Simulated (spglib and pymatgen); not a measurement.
**Ho2Re2Si2C: one structure**

```yaml
crystal:
  lattice:
    - [5.46214, -1.99175, 0.00000]
    - [5.46214, 1.99175, 0.00000]
    - [-4.20410, 0.00000, 5.48609]
  atoms:
    - { symbol: Ho, position: [0.42799, 0.42799, 0.70079] }
    - { symbol: Ho, position: [0.57201, 0.57201, 0.29921] }
    - { symbol: Si, position: [0.85831, 0.85831, 0.31944] }
    - { symbol: Si, position: [0.14169, 0.14169, 0.68056] }
    - { symbol: Re, position: [0.79242, 0.79242, 0.90677] }
    - { symbol: Re, position: [0.20758, 0.20758, 0.09323] }
    - { symbol: C, position: [0.00000, 0.00000, 0.00000] }
```

Task: Compute the reciprocal basis b1, b2, b3 (a_i·b_j = 2π δ_ij).

Result: rows in 1/Å:
```
 0.5752  -1.5773   0.4408
 0.5752   1.5773   0.4408
 0.0000   0.0000   1.1453
```

Zone volume 2.078 Å⁻³.

Task: How many irreducible k-points remain of a Γ-centred 10×10×6 mesh, with time reversal?

Result: 172 of 600.

The structure is the DFT-relaxed one (GGA, GGA+U or r2SCAN) of Materials Project entry mp-1025320. Analysis: spglib and pymatgen, 0.01 Å.
